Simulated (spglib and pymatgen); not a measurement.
Simulated powder pattern, Fe Kα, λ = 1.93735 Å (kinematic, ideal powder, no thermal factors, no anomalous dispersion; the 14 strongest lines at most, above 1 %, up to 2θ = 90°):

```tsv
2θ (°)	I/Imax (%)
19.24	32
27.89	51
30.76	100
31.40	52
31.74	86
35.74	43
36.06	100
39.96	87
41.67	31
44.25	45
49.90	39
57.97	35
58.95	59
59.61	30
```

### Question
To which candidate does the pattern belong?
(A) Bi8Te9, R-3m, hexagonal axes (No. 166), a = b = 4.4829 Å, c = 104.6882 Å, α = β = 90.00°, γ = 120.00°
(B) Bi2O3, P31c (No. 159), a = b = 7.7609 Å, c = 6.0483 Å, α = β = 90.00°, γ = 120.00°
(C) Bi2S3, Pnma (No. 62), a = 11.5936 Å, b = 3.9978 Å, c = 11.1606 Å, α = β = γ = 90.00°
(D) ZnS, P3m1 (No. 156), a = b = 3.8085 Å, c = 31.1364 Å, α = β = 90.00°, γ = 120.00°

### Answer
C, Bi2S3, Pnma (No. 62), a = 11.5936 Å, b = 3.9978 Å, c = 11.1606 Å, α = β = γ = 90.00°

Other candidates: Bi8Te9, DFT-relaxed, Materials Project mp-580062; ZnS, DFT-relaxed, Materials Project mp-557308; Bi2O3, DFT-relaxed, Materials Project mp-1105780.

Structure: Materials Project mp-22856, relaxed with DFT. Worked out with spglib and pymatgen to 0.01 Å.
